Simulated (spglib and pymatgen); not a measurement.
## Sr₂SeS structure problem

This cell was written in a non-standard basis with a shifted origin.

```cif
data_S2Se2Sr4
_chemical_formula_sum 'S2 Se2 Sr4'
_space_group_name_H-M_alt 'P 1'
_space_group_IT_number 1
_cell_length_a 8.71943
_cell_length_b 4.35631
_cell_length_c 8.71944
_cell_angle_alpha 90.000
_cell_angle_beta 120.052
_cell_angle_gamma 119.974
loop_
_space_group_symop_operation_xyz
  'x, y, z'
loop_
_atom_site_label
_atom_site_type_symbol
_atom_site_fract_x
_atom_site_fract_y
_atom_site_fract_z
_atom_site_occupancy
S1 S 0.18324 0.22612 0.19616 1
S2 S 0.68324 0.22612 0.69616 1
Se1 Se 0.68324 0.22612 0.19616 1
Se2 Se 0.18324 0.22612 0.69616 1
Sr1 Sr 0.17760 0.72048 0.94898 1
Sr2 Sr 0.67760 0.72048 0.44898 1
Sr3 Sr 0.68888 0.73176 0.94334 1
Sr4 Sr 0.18888 0.73176 0.44334 1
```

**Question.** Reduce this cell to its standard setting and name the space group.

**Answer.** Trigonal, point group -3m, Pearson symbol hR4; the primitive cell holds 4 atoms. Sites, in one of the equivalent choices of origin:

Space group R-3m, hexagonal axes (No. 166); a = 4.3563 Å, b = 4.3563 Å, c = 21.3665 Å, α = 90.00°, β = 90.00°, γ = 120.00°

| atom | site | symmetry | x | y | z |
|---|---|---|---|---|---|
| Sr | 6c | 3m | 0.0000 | 0.0000 | 0.2472 |
| Se | 3a | -3m | 0.0000 | 0.0000 | 0.0000 |
| S | 3b | -3m | 0.0000 | 0.0000 | 0.5000 |

The structure is the DFT-relaxed one (GGA, GGA+U or r2SCAN) of Materials Project entry mp-1218707. By spglib and pymatgen, symprec 0.01 Å.
